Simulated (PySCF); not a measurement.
SMILES C(CC(C)=O)C(=O)O (C5H8O3) at its GFN2-xTB optimised geometry (Å):

```
16

C      0.4349    -2.0951     1.2955
C      0.8464    -0.6541     1.3841
O      0.8869    -0.0364     2.4169
C      1.2073    -0.0133     0.0508
C      0.6782     1.4168     0.0000
C     -0.8300     1.4168     0.0000
O     -1.5275     0.4383    -0.0033
O     -1.3267     2.6583     0.0000
H      1.1376    -2.6583     0.6863
H      0.3579    -2.5338     2.2865
H     -0.5404    -2.1272     0.8119
H      0.7978    -0.6005    -0.7702
H      2.2966    -0.0048    -0.0298
H      1.0267     1.9500    -0.8857
H      1.0090     1.9704     0.8815
H     -2.2966     2.6374     0.0194
```

Level of theory: CAM-B3LYP/def2-TZVP (PySCF). Cells within 0.4 Å of a nucleus heavier than hydrogen are left out (blank, or x).

Map of the electrostatic potential (hartree/e), clipped to [-0.08, 0.12] on the plane z = 1.5 Å:

```
|2222222222112222222222222|
|2223322221111222222222222|
|2233332221111222222222222|
|2333333211111222222222222|
|2333333211111222222222222|
|2333443321112344332222222|
|2333344322223477432222222|
|2233333333334699532222222|
|2222222234444588432222222|
|2222211223443343222222222|
|2221110012333333222222222|
|2111100001235898432222222|
|2111100000149999943222222|
|11111000002699x9973322222|
|11111000012699x9984332222|
|1111111112379999964332222|
|1111111123699999853332222|
|2111111224899x99643332222|
|2211112224699999533322222|
|2222222223469997433322222|
|2222222222234554333222222|
|2222222222223333332222222|
|2222222222222222222222222|
|2222222222222222222222222|
|2222222222222222222222222|
```
Scale: ten equal steps from -0.038 (start of '0') to 0.120 (end of '9'), in the order '0123456789'; x runs from -5.00 to 5.00, y from -5.00 (bottom) to 5.00 (top).
